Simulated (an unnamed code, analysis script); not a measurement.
# TiAu: how near to magnetism, part 2 of 2

Is TiAu magnetic, nearly magnetic or plainly paramagnetic? E(M) and M(B) tell.

unnamed code; PBE, PAW set soft_2.

So far. Step 7 (Total moment fixed at 0.667 μB): The energy is -41.3 meV from the state without spin, and the largest site carries 0.287 μB.

## Step 8: Total moment fixed at 1.667 μB

Level of this step: unnamed-code DFT, collinear, total moment fixed by two Fermi levels; PBE, PAW default (unnamed code).

File input.yaml:

```yaml
crystal:
  lattice:
    - [4.61507137, 0.0, 0.0]
    - [0.0, 2.9551944, 0.0]
    - [0.0, 0.0, 4.947513]
  atoms:
    - { symbol: Ti, position: [0.25, 0.0, 0.82019051], spin: 0.8335 }
    - { symbol: Ti, position: [0.75, 0.0, 0.17980949], spin: 0.8335 }
    - { symbol: Au, position: [0.25, 0.5, 0.32411048] }
    - { symbol: Au, position: [0.75, 0.5, 0.67588952] }
magnetization:
  spin_polarized: true
  initial_magnetization: 1.667
  spin_locking: { lock_magnetization: hard }
kpoints:
  mp_grid: { grid: [9, 13, 8] }
hamiltonian:
  xc: pbe
scf:
  occupations: { method: fermi_dirac, width: 0.05 }
  max_iter: 120
  convergence: { dr2_threshold: 1.0e-08 }
basis:
  ecutwfc: 420.0
```

Started as:

```sh
$ dft run input.yaml --threads 1 --pin off --max-ram 2560MiB --backend cpu --events-out ev --progress --plain --runs-dir out
```

Numbers of over 12 decimals in the logs are rounded to 6 here.

What it wrote:

```text
[...]
Crystal: 4 atoms, lattice volume = 67.476 Å³
Basis set: ecut = 420 eV, 1311 PW (Γ)
Bands: 39, of which v1, the nominal top of the filled ones, is band 31 counted from 1 (30 counted from 0)
Symmetry: 8 space group operations
[...]
k-points: 175 of 936
[...]
Starting moments: Σ|m| = 1.667 μB on 2 of 4 sites
[...]
Absolute magnetization: 1.7171 μB (∫|ρ↑−ρ↓|, with the PAW one-centre terms)
[...]
Per-site moments (μB) at R_I (Å): [(0.673069, 1.168017), (0.673069, 1.168017), (0.022162, 1.168017), (0.022162, 1.168017)]
Free energy (F): -31299.612701 eV
[...]
Internal energy: -31299.583361 eV  (E = F + TS)
E sigma→0 (E₀):  -31299.598031 eV
Entropy (-TS):   -0.029340 eV (-7.335 meV/atom)
Fermi energy:    17.692432 (↑ 17.653662, ↓ 17.731202) eV
[...]
[key lines of the parts left out:]
SCF converged after 12 iterations
Magnetization: 1.6670 μB (31.8335 up, 30.1665 down)
```

The job ended after 62 s (1 thread of Arm Neoverse V2, shared host; peak memory 0.82 GiB).

The energy is -96.3 meV from the state without spin, and the largest site carries 0.673 μB.

## Step 9: Total moment fixed at 3 μB

input.yaml, the sections that differ from step 8:

```yaml
crystal:
  lattice:
    - [4.61507137, 0.0, 0.0]
    - [0.0, 2.9551944, 0.0]
    - [0.0, 0.0, 4.947513]
  atoms:
    - { symbol: Ti, position: [0.25, 0.0, 0.82019051], spin: 1.5 }
    - { symbol: Ti, position: [0.75, 0.0, 0.17980949], spin: 1.5 }
    - { symbol: Au, position: [0.25, 0.5, 0.32411048] }
    - { symbol: Au, position: [0.75, 0.5, 0.67588952] }
magnetization:
  spin_polarized: true
  initial_magnetization: 3.0
  spin_locking: { lock_magnetization: hard }
# kpoints, hamiltonian, scf, basis: as in step 8
```

What it wrote:

```text
[...]
Crystal: 4 atoms, lattice volume = 67.476 Å³
Basis set: ecut = 420 eV, 1311 PW (Γ)
Bands: 39, of which v1, the nominal top of the filled ones, is band 31 counted from 1 (30 counted from 0)
Symmetry: 8 space group operations
[...]
k-points: 175 of 936
[...]
Starting moments: Σ|m| = 3 μB on 2 of 4 sites
[...]
Absolute magnetization: 3.0011 μB (∫|ρ↑−ρ↓|, with the PAW one-centre terms)
[...]
Per-site moments (μB) at R_I (Å): [(1.084794, 1.168017), (1.084794, 1.168017), (0.101910, 1.168017), (0.101910, 1.168017)]
Free energy (F): -31299.482135 eV
[...]
Internal energy: -31299.453656 eV  (E = F + TS)
E sigma→0 (E₀):  -31299.467895 eV
Entropy (-TS):   -0.028479 eV (-7.120 meV/atom)
Fermi energy:    17.694613 (↑ 17.925613, ↓ 17.463613) eV
[...]
[key lines of the parts left out:]
SCF converged after 12 iterations
Magnetization: 3.0000 μB (32.5000 up, 29.5000 down)
```

Wall time 53 s (1 thread); peak memory 0.82 GiB.

The energy is 34.3 meV from the state without spin, and the largest site carries 1.08 μB.

5 more runs differ from these in the same keys alone and are tabled below.

## Step 10: No field, tight threshold

A field gives a second route to the same curve. A thousand tesla shift each spin by 58 meV, and the threshold is tightened so that small induced moments are resolved.

File input.yaml:

```yaml
crystal:
  lattice:
    - [4.61507137, 0.0, 0.0]
    - [0.0, 2.9551944, 0.0]
    - [0.0, 0.0, 4.947513]
  atoms:
    - { symbol: Ti, position: [0.25, 0.0, 0.82019051], spin: 0.74 }
    - { symbol: Ti, position: [0.75, 0.0, 0.17980949], spin: 0.74 }
    - { symbol: Au, position: [0.25, 0.5, 0.32411048] }
    - { symbol: Au, position: [0.75, 0.5, 0.67588952] }
magnetization:
  spin_polarized: true
kpoints:
  mp_grid: { grid: [9, 13, 8] }
hamiltonian:
  xc: pbe
scf:
  occupations: { method: fermi_dirac, width: 0.05 }
  max_iter: 120
  convergence: { dr2_threshold: 1.0e-10 }
basis:
  ecutwfc: 420.0
```

What it wrote:

```text
[...]
Crystal: 4 atoms, lattice volume = 67.476 Å³
Basis set: ecut = 420 eV, 1311 PW (Γ)
Bands: 39, of which v1, the nominal top of the filled ones, is band 31 counted from 1 (30 counted from 0)
Symmetry: 8 space group operations
[...]
k-points: 175 of 936
[...]
Starting moments: Σ|m| = 1.48 μB on 2 of 4 sites
[...]
Absolute magnetization: 1.9130 μB (∫|ρ↑−ρ↓|, with the PAW one-centre terms)
[...]
Per-site moments (μB) at R_I (Å): [(0.743495, 1.168017), (0.743495, 1.168017), (0.033448, 1.168017), (0.033448, 1.168017)]
Free energy (F): -31299.617127 eV
[...]
Internal energy: -31299.590609 eV  (E = F + TS)
E sigma→0 (E₀):  -31299.603868 eV
Entropy (-TS):   -0.026517 eV (-6.629 meV/atom)
Fermi energy:    17.682724 eV
[...]
[key lines of the parts left out:]
SCF converged after 15 iterations
Magnetization: 1.8773 μB (31.9387 up, 30.0613 down)
```

Wall time 66 s (1 thread); peak memory 0.83 GiB.

The net moment is 1.88 μB a cell.

## Step 11: Field of 1500 T

input.yaml, as its differences from that of step 10:

```diff
@@ -12,2 +12,3 @@
   spin_polarized: true
+  magnetic_field: 1500.0
 kpoints:
```

What it wrote:

```text
[...]
Crystal: 4 atoms, lattice volume = 67.476 Å³
Basis set: ecut = 420 eV, 1311 PW (Γ)
Bands: 39, of which v1, the nominal top of the filled ones, is band 31 counted from 1 (30 counted from 0)
Symmetry: 8 space group operations
[...]
k-points: 175 of 936
[...]
Starting moments: Σ|m| = 1.48 μB on 2 of 4 sites
[...]
Absolute magnetization: 2.2696 μB (∫|ρ↑−ρ↓|, with the PAW one-centre terms)
[...]
Per-site moments (μB) at R_I (Å): [(0.862452, 1.168017), (0.862452, 1.168017), (0.056181, 1.168017), (0.056181, 1.168017)]
Free energy (F): -31299.796266 eV
[...]
Internal energy: -31299.768808 eV  (E = F + TS)
E sigma→0 (E₀):  -31299.782537 eV
Entropy (-TS):   -0.027458 eV (-6.864 meV/atom)
Fermi energy:    17.669377 eV
[...]
[key lines of the parts left out:]
SCF converged after 15 iterations
Magnetization: 2.2573 μB (32.1286 up, 29.8714 down)
```

Run time: 59 s. Hardware: 1 thread; peak memory 0.8 GiB.

The net moment is 2.26 μB a cell.

The other 2 runs of this kind were made alike; their results stand in the table below.

## Step 12: E(M) and M(B)

Table of energy less the state without spin by total moment:

| total moment (μB/cell) | energy less the state without spin (meV/cell) |
| --- | --- |
| 0.00 | 0 |
| 0.33 | -19.2 |
| 0.67 | -41.3 |
| 1.00 | -61.5 |
| 1.33 | -79.2 |
| 1.67 | -96.3 |
| 2.00 | -99.0 |
| 2.33 | -76.7 |
| 2.67 | -31.9 |
| 3.00 | 34.3 |

The field that holds a moment is half the difference of the two Fermi levels over μB.

Table of field that holds the moment by total moment:

```
total moment (μB/cell)  field that holds the moment (T)
                  0.33                            -1088
                  0.67                            -1151
                  1.00                             -932
                  1.33                             -952
                  1.67                             -670
                  2.00                              499
                  2.33                             1761
                  2.67                             2876
                  3.00                             3991
```

Site moments:

```csv
total (μB),Ti no. 1 (μB),Ti no. 2 (μB),Au no. 3 (μB),Au no. 4 (μB)
0.333,0.1543,0.1543,-0.0075,-0.0075
0.667,0.2873,0.2873,-0.0022,-0.0022
1,0.4156,0.4156,0.0057,0.0057
1.333,0.5468,0.5468,0.0124,0.0124
1.667,0.6731,0.6731,0.0222,0.0222
2,0.7823,0.7823,0.0409,0.0409
2.333,0.8859,0.8859,0.0606,0.0606
2.667,0.9875,0.9875,0.0805,0.0805
3,1.085,1.085,0.1019,0.1019
```

Total moment against field:

```csv
field (T),total moment (μB/cell)
0,1.88
300,1.95
600,2.02
1500,2.26
```

The curve is far from quadratic already at the first moment, so no Stoner or Landau analysis is made.

## Step 13: What came out

| Property | Result |
| --- | --- |
| state of the free run | ferromagnetic |
| net moment of the free run | 1.88 μB |
| energy of the free run from the state without spin | -101 meV a cell |
| lowest of the fixed moments tried | M = 2 μB, -99.0 meV |
| dM/dB between 0 and 300 T | 0.249 μB a cell per 1000 T |

**Reading.** At this level the system is magnetic: the free run keeps 0.743 μB on the largest site. No other order was typed. Semilocal functionals tend to overstate moments this weak, since they lack spin fluctuations. The free run, at 1.88 μB, lies 101 meV under the state without spin and so below every fixed moment tried: the minimum falls between two of them. Among the fixed moments, E(M) falls 99.0 meV below the state without spin and is lowest near 2 μB on this grid. The field acts on spins alone. The 13 fixed-moment and field runs took 12 min of wall time, added up. Energies are free energies at a smearing of 0.05 eV, and with partly filled levels differences shift, at times strongly, as the smearing goes to zero.

[Logs and program files are shortened in this print: banners, set-up blocks, solver, clock and traceback lines can be left out without a mark of their own.]

[Logs are printed without paths, hosts, clocks, repeated set-up lines and the standing remarks that a program may print on its own settings, such as how far it seeks lower states.]

[Hosts, paths, dates, database ids (printed as entryN), source tags and the programs' standing remarks are cut or masked in the printed files.]
